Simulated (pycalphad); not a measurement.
Computed with pycalphad from the COST 507 light-alloy database (1999), at 1 atm. The database dates from 1999; later assessments differ in places, in temperatures and in the compounds included. Amounts are mole fractions of atoms.

Task: Give the equilibrium state of Al-2.44Li-2.28Cu (at.%) at 475 K.

Result: fcc, fraction 0.912, with 0.43 Li, 0.03 Cu at.%; ALCULI_T1, fraction 0.079, with 25.0 Li, 25.0 Cu at.%; ALCULI_TB, fraction 0.009, with 8.0 Li, 32.0 Cu at.%.

Task: Give the equilibrium state of Al-2.44Li-2.28Cu (at.%) at 825 K.

Result: fcc, fraction 0.967, with 2.4 Li, 1.8 Cu at.%; liquid, fraction 0.033, with 4.1 Li, 15.3 Cu at.%.

Database names, with the compositions (at.%) that they take in these runs: ALCULI_TB: Al 60 Cu 32 Li 8; ALCULI_T1: Al 50 Li 25 Cu 25.
